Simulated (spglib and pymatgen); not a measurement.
Space group I4/mmm (No. 139); a = b = 5.2069 Å, c = 10.3480 Å, α = β = γ = 90.00°

| atom | site | symmetry | x | y | z |
|---|---|---|---|---|---|
| Pr | 2a | 4/mmm | 0.0000 | 0.0000 | 0.0000 |
| Pm | 4d | -4m2 | 0.0000 | 0.5000 | 0.2500 |
| Pm | 2b | 4/mmm | 0.0000 | 0.0000 | 0.5000 |

**Question.** List the strongest reflections for Cu Kα radiation (λ = 1.54184 Å).

**Answer.** Simulated powder pattern, Cu Kα, λ = 1.54184 Å (kinematic, ideal powder, no thermal factors, no anomalous dispersion; the 30 strongest lines at most, above 1 %, up to 2θ = 90°):

```tsv
2θ (°)	d (Å)	I/Imax (%)	hkl
29.78	3.000	100	(112)
34.45	2.603	34	(200)
34.67	2.587	17	(004)
49.51	1.841	12	(220)
49.68	1.835	24	(204)
58.86	1.569	29	(312)
59.16	1.562	14	(116)
61.86	1.500	12	(224)
72.63	1.302	3.8	(400)
73.17	1.294	1.9	(008)
80.42	1.194	5.9	(332)
80.68	1.191	12	(316)
82.92	1.164	5.5	(420)
83.05	1.163	5.5	(404)
83.44	1.158	5.4	(208)
```

The structure is the DFT-relaxed one (GGA, GGA+U or r2SCAN) of Materials Project entry mp-1186526. By spglib and pymatgen, symprec 0.01 Å.
